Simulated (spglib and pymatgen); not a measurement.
**Y$_{2}$Ga$_{3}$Cu: one structure**

Space group P3m1 (No. 156); a = b = 4.3337 Å, c = 7.2821 Å, α = β = 90.00°, γ = 120.00°

| atom | site | symmetry | x | y | z |
|---|---|---|---|---|---|
| Y | 1c | 3m. | 0.6667 | 0.3333 | 0.7684 |
| Y | 1c | 3m. | 0.6667 | 0.3333 | 0.2380 |
| Ga | 1b | 3m. | 0.3333 | 0.6667 | 0.0200 |
| Ga | 1b | 3m. | 0.3333 | 0.6667 | 0.4577 |
| Ga | 1a | 3m. | 0.0000 | 0.0000 | 0.5472 |
| Cu | 1a | 3m. | 0.0000 | 0.0000 | 0.9687 |

Question: List the spots of the zero-order Laue zone for the beam along [110].

Answer: one of each Friedel pair, out to 0.60 1/Å (kinematic intensities, thin crystal, no double diffraction; above 0.5 % of the strongest):

```csv
hkl,g (1/Å),d (Å),I (%)
1 -1 0,0.266,3.753,7.5
002,0.275,3.641,2.2
1 -1 1,0.300,3.336,1.2
1 -1 -1,0.300,3.336,6.7
1 -1 2,0.383,2.613,69
1 -1 -2,0.383,2.613,100
003,0.412,2.427,0.9
1 -1 3,0.491,2.038,25
1 -1 -3,0.491,2.038,3.4
2 -2 0,0.533,1.877,1.1
004,0.549,1.821,53
2 -2 1,0.550,1.817,2.2
2 -2 -1,0.550,1.817,0.6
2 -2 2,0.600,1.668,43
2 -2 -2,0.600,1.668,30
```

Structure: Materials Project mp-1216081, relaxed with DFT. Worked out with spglib and pymatgen to 0.01 Å.
